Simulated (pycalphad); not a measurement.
All values are pycalphad results on the COST 507 light-alloy database (1999) (1 atm), not direct measurements. These are 1990s assessments: newer ones move some temperatures and phases. Kinetics are ignored, which matters at the lower temperatures.

Molar enthalpy of Al-4.24Fe (at.%) in equilibrium (SER reference):

```tsv
T (°C)	H (kJ/mol)	phases
1577	54.69	liquid
1502	52.26	liquid
1427	49.84	liquid
1352	47.43	liquid
1277	45.02	liquid
1202	42.61	liquid
1127	40.21	liquid
1052	37.81	liquid
977	35.42	liquid
902	33.03	liquid
827	29.87	liquid + AL13FE4
752	26.25	liquid + AL13FE4
677	23.10	liquid + AL13FE4
602	11.08	fcc + AL13FE4
527	8.70	fcc + AL13FE4
452	6.42	fcc + AL13FE4
377	4.23	fcc + AL13FE4
302	2.11	fcc + AL13FE4
227	0.05	fcc + AL13FE4
```

Cooling from 902 °C to 602 °C, across the freezing range, releases 21.9 kJ/mol, or 778 J/g. The slope is 32 J/(mol K) in the liquid and 32 J/(mol K) just below the solidus, where it includes any heat of precipitation. Liquidus 860 °C, solidus 654 °C. Changes were sought between steps of 75 K, so a narrower field can be missed.

Database names, with the compositions (at.%) that they take in these runs: AL13FE4: Al 76 Fe 24.
